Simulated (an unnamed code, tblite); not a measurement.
Breaking a bond: GeH, doublet.

Levels: NEVPT4(SD) = FIC NEVPT4(SD) on CASSCF(5,5)/cc-pVTZ, cores with 3d frozen (unnamed code); UKS-PBE0 = unrestricted PBE0/cc-pVTZ in the unnamed code; UCCSD = CCSD on UHF/cc-pVTZ, cores with 3d frozen in the unnamed code; ROMP2 = unnamed code with MP2 on ROHF/cc-pVTZ, cores with 3d frozen; GFN2-xTB, 300 K electronic temperature (tblite).

Energies are in eV, each relative to the lowest point of its own curve near equilibrium.

| R / Å | NEVPT4(SD) | UKS-PBE0 | UCCSD | ROMP2 | GFN2-xTB |
|---|---|---|---|---|---|
| 1.20 | 2.074 | 2.002 | 2.071 | 2.038 | 2.154 |
| 1.28 | 1.159 | 1.114 | 1.153 | 1.125 | 1.109 |
| 1.37 | 0.520 | 0.496 | 0.514 | 0.492 | 0.480 |
| 1.43 | 0.262 | 0.246 | 0.256 | 0.239 | 0.248 |
| 1.51 | 0.068 | 0.061 | 0.065 | 0.054 | 0.077 |
| 1.56 | 0.014 | 0.011 | 0.012 | 0.008 | 0.025 |
| 1.60 | 0.000 | 0.000 | 0.000 | 0.000 | 0.005 |
| 1.64 | 0.007 | 0.010 | 0.009 | 0.014 | 0.000 |
| 1.68 | 0.032 | 0.037 | 0.036 | 0.047 | 0.008 |
| 1.77 | 0.139 | 0.150 | 0.148 | 0.174 | 0.063 |
| 1.88 | 0.334 | 0.355 | 0.351 | 0.397 | 0.181 |
| 2.00 | 0.592 | 0.626 | 0.618 | 0.691 | 0.359 |
| 2.16 | 0.960 | 1.024 | 1.008 | 1.120 | 0.659 |
| 2.39 | 1.472 | 1.597 | 1.567 | 1.743 | 1.148 |
| 2.63 | 1.926 | 2.096 | 2.060 | 2.347 | 1.671 |
| 2.86 | 2.259 | 2.408 | 2.403 | 2.859 | 2.143 |
| 3.23 | 2.587 | 2.678 | 2.691 | — | 2.789 |
| 3.58 | 2.727 | 2.788 | 2.785 | — | 3.239 |
| 3.87 | 2.777 | 2.827 | 2.815 | — | 3.488 |
| 4.31 | 2.807 | 2.850 | 2.831 | — | 3.691 |
| 4.76 | 2.817 | 2.858 | 2.837 | — | — |
| 5.67 | — | 2.861 | 2.839 | — | — |
| 6.46 | — | 2.862 | 2.840 | — | — |

At the longest distance, 6.46 Å, UKS-PBE0 lies highest above its minimum (2.862 eV) and UCCSD lowest (2.840 eV).

A dash means that the run gave no value there, or that the column was ended at a point which the program doubted or which failed a test of continuity chosen for this set; such a test can also cut sound points.

The unrestricted determinant behind UKS-PBE0 is spin-contaminated at 2.63 to 6.46 Å (<S²> up to 1.8, against 0.75 for a pure doublet). The unrestricted determinant behind UCCSD is spin-contaminated at 2.16 to 6.46 Å (<S²> up to 1.8, against 0.75 for a pure doublet). The T1 diagnostic of CCSD on the restricted reference of ROMP2 exceeds 0.045 at 2.63 to 2.86 Å.
